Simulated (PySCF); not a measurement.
Gas-phase reaction: W2O6 + 4 Cl → 2 WO2Cl2 + O2

Method: PySCF energies (xtb for GFN2) plus ideal-gas RRHO corrections (1 bar). † marks an energy on the PBE0/def2-TZVP geometry and frequencies; other levels use their own. CCSD(T) freezes the core. Open shells (unrestricted): Cl (multiplicity 2, electronic degeneracy 6), O2 (multiplicity 3); the rest are closed-shell singlets. GFN2 has no spin-polarisation term. Spin-orbit splitting is ignored; it lowers the true energy and changes the entropy of Cl. B3LYP is the form with VWN-RPA correlation. W: scalar-relativistic def2 core potential, no spin-orbit coupling. W2O6: computed as isolated molecules; such fragments, hydroxides, amides, oligomers or adducts are transient or little studied in the gas. CCSD(T) isn't extrapolated to the basis-set limit. The harmonic model lacks anharmonicity and excited electronic states, which grow with temperature; levels with a mode under 35 cm⁻¹ are left out. Soft modes under 120 cm⁻¹ make the harmonic entropy rough for W2O6, WO2Cl2. Warning, large T1 diagnostic: W2O6, WO2Cl2 (CCSD(T)/def2-SVP†).

ΔH° and ΔS° at 298 K: B3LYP/def2-TZVP† -612 kJ, -177 J/K; CCSD(T)/def2-SVP† -551 kJ, -177 J/K; GFN2-xTB -569 kJ, -200 J/K; HF/def2-TZVP† -383 kJ, -177 J/K; M06-2X/def2-TZVP† -626 kJ, -177 J/K.

Problem. With the heat capacities included, give log10 K (1 bar) at 600, 800, 1000, 1400, 1600 K from B3LYP/def2-TZVP†, CCSD(T)/def2-SVP†, GFN2-xTB, HF/def2-TZVP†, M06-2X/def2-TZVP†.

Solution. 
```tsv
T (K)	B3LYP/def2-TZVP†	CCSD(T)/def2-SVP†	GFN2-xTB	HF/def2-TZVP†	M06-2X/def2-TZVP†
600	43.9	38.6	38.9	23.9	45.1
800	30.5	26.5	26.3	15.5	31.4
1000	22.4	19.2	18.7	10.4	23.1
1400	13.0	10.7	10.0	4.5	13.6
1600	10.1	8.1	7.3	2.6	10.6
```
